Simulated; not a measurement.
# Quick settings and what they miss: C (P1, 4 atoms in the cell)

Self-consistent single point.

```yaml
crystal:
  lattice:
    - [1.22805, -2.12706, 0.00000]
    - [1.22805, 2.12706, 0.00000]
    - [0.00000, 0.00000, 7.17327]
  atoms:
    - { symbol: C, position: [0.06910, 0.89997, 0.75424] }
    - { symbol: C, position: [0.90657, 0.08467, 0.24421] }
    - { symbol: C, position: [0.42775, 0.59283, 0.75289] }
    - { symbol: C, position: [0.59658, 0.42253, 0.24866] }
```

Method of the run: PBEsol, default PAW files made with PBE (plane waves).

Base settings: basis.ecutwfc = 30.9 Ry; kpoints.mp_grid.grid = 12 12 4; hamiltonian.xc = pbesol; hamiltonian.pseudopotentials = {kind: paw} (the program's default PAW files); scf.occupations.method = cold; scf.occupations.width = 0.0073 Ry.

Tight run (finer mesh or higher cutoff; not a proven limit): basis.ecutwfc: 30.9 Ry → 43.4 Ry; kpoints.mp_grid.grid: 12 12 4 → 17 17 6; scf.convergence.dr2_threshold: default (1e-07 eV) → 1e-09 eV. It gave pressure 2.38 GPa; largest force (vector length) 3.526 eV/Å.

Quick runs, as changes from the base:
- A: width narrowed by the program to 0.0521 eV
- B: basis.ecutwfc: 30.9 Ry → 18.4 Ry; kpoints.mp_grid.grid: 12 12 4 → 3 3 3; kpoints.mp_grid.shift: default → 0.5 0.5 0.5; scf.convergence.dr2_threshold: default (1e-07 eV) → 0.0001 eV
- C: basis.ecutwfc: 30.9 Ry → 15.4 Ry; kpoints.mp_grid.grid: 12 12 4 → 8 8 8; kpoints.mp_grid.shift: default → 0.5 0.5 0.5
- D: basis.ecutwfc: 30.9 Ry → 21.7 Ry; kpoints.mp_grid.grid: 12 12 4 → 4 4 4; scf.convergence.dr2_threshold: default (1e-07 eV) → 0.001 eV
- E: basis.ecutwfc: 30.9 Ry → 18.4 Ry; kpoints.mp_grid.grid: 12 12 4 → 6 6 6; width narrowed by the program to 0.0401 eV
- F: kpoints.mp_grid.grid: 12 12 4 → 2 2 2; hamiltonian.xc: pbesol → b3lyp [B3LYP]
- G: kpoints.mp_grid.grid: 12 12 4 → 2 2 2; hamiltonian.xc: pbesol → hse06 [HSE06]

Dashes: energy of F, G, another energy zero; count of F, G, another kind of functional, whose work the count does not hold.

† marks runs with another functional, U, potentials or spin treatment: their distance from the tight run is not a convergence error alone.

The count of work is k-points × plane waves × bands × iterations; it is no time. 

Pressures in the table are the program's without its Pulay estimate, at a fixed set of plane waves; the tight run's value above holds the estimate.

The starting cell comes from a database of computed structures (which also holds hypothetical and non-ambient phases and stackings), without a prior relaxation at this level. Its atoms were displaced at random from the sites of space group no. 67. In the base run, forces exceed 1 eV/Å.

```csv
run,energy less tight (meV/atom),pressure less tight (GPa),largest miss in a force vector (eV/Å),count of work / tight
A,3.0,-0.46,0.101,0.23
B,496.6,-31.78,1.037,0.0033
C,1446.7,-62.62,0.552,0.061
D,131.6,-12.19,0.336,0.0085
E,540.4,-31.04,0.514,0.058
F†,–,11.33,1.679,–
G†,–,9.54,1.768,–
```

Among the runs at the tight run's level, the energy misses run from 3.0 to 1446.7 meV/atom.

Left out of this page: 1 run of the series unsound by tests on forces, stress, charge or solver warnings.

Keys are those of the program.
